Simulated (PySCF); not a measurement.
Gas-phase reaction: 2 CH3 + 2 HCHO (formaldehyde) ⇌ 2 CH3OH + C2H2 (acetylene)

Method: PySCF energies plus ideal-gas RRHO corrections (1 bar). Table values come from the NASA 1993 polynomials. † marks an energy on the PBE0/def2-TZVP geometry and frequencies; other levels use their own. MP2 freezes the core. 6-31G* has spherical d functions here. Open shells (unrestricted): CH3 (multiplicity 2); the rest are closed-shell singlets. B3LYP is the form with VWN-RPA correlation. MP2 isn't extrapolated to the basis-set limit; its ΔH°(298 K) is -208.1 kJ in def2-SVP and -253.6 kJ in def2-TZVPP. The harmonic model lacks anharmonicity and excited electronic states, which grow with temperature; levels with a mode under 35 cm⁻¹ are left out. Internal rotation in CH3OH is treated as a harmonic vibration of one conformer, which makes the entropy rough.

```json
[
 {"level": "table", "ΔH°(298 K), kJ": "-250.3", "minus table": "-", "ΔG°(1600 K), kJ": "-14.0"},
 {"level": "B3LYP/6-31G*", "ΔH°(298 K), kJ": "-167.9", "minus table": "82.4", "ΔG°(1600 K), kJ": "73.6"},
 {"level": "BLYP/def2-TZVP†", "ΔH°(298 K), kJ": "-188.6", "minus table": "61.7", "ΔG°(1600 K), kJ": "49.8"},
 {"level": "HF/def2-TZVP†", "ΔH°(298 K), kJ": "-88.0", "minus table": "162.3", "ΔG°(1600 K), kJ": "150.4"},
 {"level": "M06-2X/def2-TZVP†", "ΔH°(298 K), kJ": "-251.0", "minus table": "-0.7", "ΔG°(1600 K), kJ": "-12.6"},
 {"level": "MP2/def2-SVP†", "ΔH°(298 K), kJ": "-208.1", "minus table": "42.2", "ΔG°(1600 K), kJ": "30.3"},
 {"level": "MP2/def2-TZVPP†", "ΔH°(298 K), kJ": "-253.6", "minus table": "-3.3", "ΔG°(1600 K), kJ": "-15.2"},
 {"level": "PBE/def2-TZVP†", "ΔH°(298 K), kJ": "-214.7", "minus table": "35.6", "ΔG°(1600 K), kJ": "23.7"},
 {"level": "PBE0/def2-QZVP†", "ΔH°(298 K), kJ": "-224.5", "minus table": "25.8", "ΔG°(1600 K), kJ": "13.9"},
 {"level": "PBE0/def2-TZVP", "ΔH°(298 K), kJ": "-214.5", "minus table": "35.8", "ΔG°(1600 K), kJ": "23.9"},
 {"level": "r2SCAN/def2-TZVP†", "ΔH°(298 K), kJ": "-187.9", "minus table": "62.4", "ΔG°(1600 K), kJ": "50.5"},
 {"level": "LDA/def2-TZVP†", "ΔH°(298 K), kJ": "-313.2", "minus table": "-62.9", "ΔG°(1600 K), kJ": "-74.8"}
]
```
